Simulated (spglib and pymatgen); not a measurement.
The cell below is in an arbitrary setting: basis, origin, orientation and order of atoms are not standard.

```
RbZr2(AsO4)3
1.0
   -4.57711     2.64259     8.53705
   -4.57711    -2.64259    17.07411
    4.57711    -2.64259    17.07411
As O Rb Zr
6 24 2 4
Direct
  0.07023   0.57376   0.14546
  0.63255   0.57376   0.86430
  0.57023   0.13609   0.08314
  0.50790   0.41725   0.58314
  0.13255   0.29260   0.64546
  0.00790   0.13609   0.36430
  0.10828   0.63273   0.54284
  0.03217   0.21444   0.04844
  0.74912   0.93986   0.26861
  0.53217   0.07712   0.68576
  0.41899   0.76999   0.85355
  0.72146   0.21444   0.60047
  0.60828   0.49541   0.18016
  0.91899   0.49541   0.62813
  0.24912   0.58035   0.12813
  0.22146   0.93986   0.37505
  0.16389   0.07712   0.82064
  0.25120   0.49541   0.90796
  0.19996   0.12951   0.35355
  0.38925   0.21444   0.32064
  0.75120   0.71761   0.18576
  0.97656   0.99225   0.54844
  0.39133   0.12951   0.10047
  0.94049   0.49541   0.45999
  0.47656   0.63273   0.40796
  0.69996   0.21444   0.76861
  0.44049   0.58035   0.87505
  0.88925   0.99225   0.04284
  0.66389   0.71761   0.68016
  0.89133   0.76999   0.95999
  0.82023   0.85493   0.61430
  0.32023   0.85493   0.11430
  0.16991   0.85493   0.96399
  0.66991   0.85493   0.46399
  0.97054   0.85493   0.76461
  0.47054   0.85493   0.26461
```

Determine the space group and list the independent atoms.

Trigonal, point group -3m, Pearson symbol hR36; the primitive cell holds 36 atoms. Sites, in one of the equivalent choices of origin:

Space group R-3c, hexagonal axes (No. 167); a = b = 9.1542 Å, c = 25.6112 Å, α = β = 90.00°, γ = 120.00°

```
atom  site  symmetry       x       y       z
----  ----  --------  ------  ------  ------
Rb      6b       -3.  0.0000  0.0000  0.0000
Zr     12c        3.  0.0000  0.0000  0.1503
As     18e        .2  0.2812  0.2812  0.7500
O      36f         1  0.0632  0.2114  0.1975
O      36f         1  0.1939  0.1656  0.0998
```

Structure: Materials Project mp-1194730, relaxed with DFT. (spglib and pymatgen; tolerance 0.01 Å.)
